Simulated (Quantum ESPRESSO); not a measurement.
Cs₂NaBiF₆, space group Fm-3m (No. 225):

```xyz
10
Lattice="0.0000 4.6726 4.6726 4.6726 0.0000 4.6726 4.6726 4.6726 0.0000" Properties=species:S:1:pos:R:3 pbc="T T T"
Cs     2.3363     2.3363     2.3363
Cs     7.0090     7.0090     7.0090
Na     4.6726     4.6726     4.6726
Bi     0.0000     0.0000     0.0000
F      4.6726     4.6726     2.2852
F      4.6726     4.6726     7.0601
F      2.2852     4.6726     4.6726
F      7.0601     4.6726     4.6726
F      4.6726     2.2852     4.6726
F      4.6726     7.0601     4.6726
```
Geometry: a computed entry of the Materials Project; it was not checked against measured cells. It is Cs2NaBiF6 in Fm-3m; whether this form has been observed was not checked. Stability against distortions was not tested.

```csv
site,Wyckoff letter,site symmetry
Cs,c,-43m
Na,b,m-3m
Bi,a,m-3m
F,e,4mm
```

Cores are frozen. Against all-electron runs on small test molecules, this scheme's |Vzz| missed by −6 to +4 % (−29 % in KF) on F.

Task: Where does symmetry force the field gradient to vanish or to be axial, and what does the PAW reconstruction of the field gradient on a scalar-relativistic PBE ground state (a modified build of Quantum ESPRESSO, JTH datasets) give?

Result: 
```tsv
site	by symmetry	Vzz (a.u.)	η_Q
Cs	vanishes (cubic site)	0	–
Na	vanishes (cubic site)	0	–
Bi	vanishes (cubic site)	0	–
F	axial, η = 0 (an axis of order 3 or more)	0.531	0.00
```
